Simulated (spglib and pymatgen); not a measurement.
## Ho5BiAu2: one structure

A powder of Ho₅BiAu₂ is tetragonal.

Simulated powder pattern, Cu Kα, λ = 1.54184 Å (kinematic, ideal powder, no thermal factors, no anomalous dispersion; the 18 strongest lines at most, above 1 %, up to 2θ = 90°):

| 2θ (°) | I/Imax (%) |
|---|---|
| 13.62 | 9.5 |
| 20.72 | 7.7 |
| 31.37 | 11 |
| 31.69 | 16 |
| 32.29 | 100 |
| 35.19 | 67 |
| 35.48 | 20 |
| 42.88 | 18 |
| 45.64 | 7.5 |
| 50.61 | 9.8 |
| 51.24 | 8.8 |
| 56.05 | 8.5 |
| 56.65 | 7.5 |
| 65.46 | 7.3 |
| 66.00 | 19 |
| 68.47 | 16 |
| 69.99 | 6.7 |
| 86.71 | 7.5 |

Task: Assign Miller indices and find the cell.

Result: Centring I, a = 8.065 Å, b = 8.065 Å, c = 12.998 Å, α = 90.00°, β = 90.00°, γ = 90.00°. Lines: 13.62° (002), 20.72° (112), 31.37° (220), 31.69° (114), 32.29° (213), 35.19° (310), 35.48° (204), 42.88° (215), 45.64° (323), 50.61° (420), 51.24° (413), 56.05° (334), 56.65° (008), 65.46° (440), 66.00° (523), 68.47° (318), 69.99° (600), 86.71° (2 1 11). The structure behind the pattern has space group I4/mcm (No. 140); the lines alone need not fix it.

Structure: Materials Project mp-1188851, relaxed with DFT. Analysis: spglib and pymatgen, 0.01 Å.
